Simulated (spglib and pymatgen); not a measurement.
Space group I4₁/amd, origin choice 1 (No. 141); a = b = 6.907 Å, c = 6.043 Å, α = β = γ = 90.00°

| atom | site | symmetry | x | y | z |
|---|---|---|---|---|---|
| Tb | 4a | -4m2 | 0.0000 | 0.0000 | 0.0000 |
| P | 4b | -4m2 | 0.0000 | 0.0000 | 0.5000 |
| O | 16h | .m. | 0.3256 | 0.0000 | 0.0917 |

Task: Compute the powder pattern for Ag Kα radiation (λ = 0.560885 Å).

Result: Simulated powder pattern, Ag Kα, λ = 0.560885 Å (kinematic, ideal powder, no thermal factors, no anomalous dispersion; the 30 strongest lines at most, above 1 %, up to 2θ = 30°):

```json
[
 {"2θ (°)": "7.07", "I/Imax (%)": "56", "hkl": "(101)"},
 {"2θ (°)": "9.32", "I/Imax (%)": "100", "hkl": "(200)"},
 {"2θ (°)": "11.70", "I/Imax (%)": "27", "hkl": "(211)"},
 {"2θ (°)": "12.53", "I/Imax (%)": "72", "hkl": "(112)"},
 {"2θ (°)": "13.19", "I/Imax (%)": "23", "hkl": "(220)"},
 {"2θ (°)": "14.17", "I/Imax (%)": "3.6", "hkl": "(202)"},
 {"2θ (°)": "14.98", "I/Imax (%)": "24", "hkl": "(301)"},
 {"2θ (°)": "16.68", "I/Imax (%)": "16", "hkl": "(103)"},
 {"2θ (°)": "17.67", "I/Imax (%)": "25", "hkl": "(321)"},
 {"2θ (°)": "18.23", "I/Imax (%)": "64", "hkl": "(312)"},
 {"2θ (°)": "18.69", "I/Imax (%)": "17", "hkl": "(400)"},
 {"2θ (°)": "19.13", "I/Imax (%)": "13", "hkl": "(213)"},
 {"2θ (°)": "20.01", "I/Imax (%)": "7.9", "hkl": "(411)"},
 {"2θ (°)": "20.92", "I/Imax (%)": "15", "hkl": "(420)"},
 {"2θ (°)": "21.32", "I/Imax (%)": "4.0", "hkl": "(303)"},
 {"2θ (°)": "22.57", "I/Imax (%)": "20", "hkl": "(332)"},
 {"2θ (°)": "23.31", "I/Imax (%)": "3.3", "hkl": "(323)"},
 {"2θ (°)": "23.38", "I/Imax (%)": "13", "hkl": "(204)"},
 {"2θ (°)": "24.04", "I/Imax (%)": "12", "hkl": "(431)+(501)"},
 {"2θ (°)": "25.15", "I/Imax (%)": "6.0", "hkl": "(413)"},
 {"2θ (°)": "25.22", "I/Imax (%)": "14", "hkl": "(224)"},
 {"2θ (°)": "25.83", "I/Imax (%)": "3.2", "hkl": "(521)"},
 {"2θ (°)": "26.23", "I/Imax (%)": "18", "hkl": "(512)"},
 {"2θ (°)": "26.56", "I/Imax (%)": "4.1", "hkl": "(440)"},
 {"2θ (°)": "28.20", "I/Imax (%)": "6.0", "hkl": "(600)"},
 {"2θ (°)": "28.50", "I/Imax (%)": "5.1", "hkl": "(503)+(433)"},
 {"2θ (°)": "28.56", "I/Imax (%)": "6.9", "hkl": "(404)"},
 {"2θ (°)": "28.85", "I/Imax (%)": "4.8", "hkl": "(215)"},
 {"2θ (°)": "29.46", "I/Imax (%)": "14", "hkl": "(532)"},
 {"2θ (°)": "29.76", "I/Imax (%)": "7.3", "hkl": "(620)"}
]
```

Structure: Materials Project mp-4340, relaxed with DFT. (spglib and pymatgen; tolerance 0.01 Å.)
